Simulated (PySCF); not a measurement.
Gas-phase reaction: 3 SiH₂ + C₃H₆ (propylene) = 3 CH₃SiH

Energies from PySCF, thermal terms from the rigid-rotor harmonic-oscillator model, ideal gas at 1 bar. † marks an energy on the PBE0/def2-TZVP geometry and frequencies. CCSD(T) freezes the core. All species are closed-shell singlets. B3LYP is the form with VWN-RPA correlation. CH₃SiH: computed as isolated molecules; such fragments, hydroxides, amides, oligomers or adducts are transient or little studied in the gas. CCSD(T) isn't extrapolated to the basis-set limit.

| level | ΔH°(298 K), kJ |
|---|---|
| B3LYP/def2-TZVP† | -183 |
| BLYP/def2-TZVP† | -173 |
| CCSD(T)/def2-SVP† | … |
| HF/def2-TZVP† | -153 |
| r2SCAN/def2-TZVP† | … |

Task: What belongs in the gaps?

Result: 
- CCSD(T)/def2-SVP†, ΔH°(298 K), kJ: -165
- r2SCAN/def2-TZVP†, ΔH°(298 K), kJ: -219
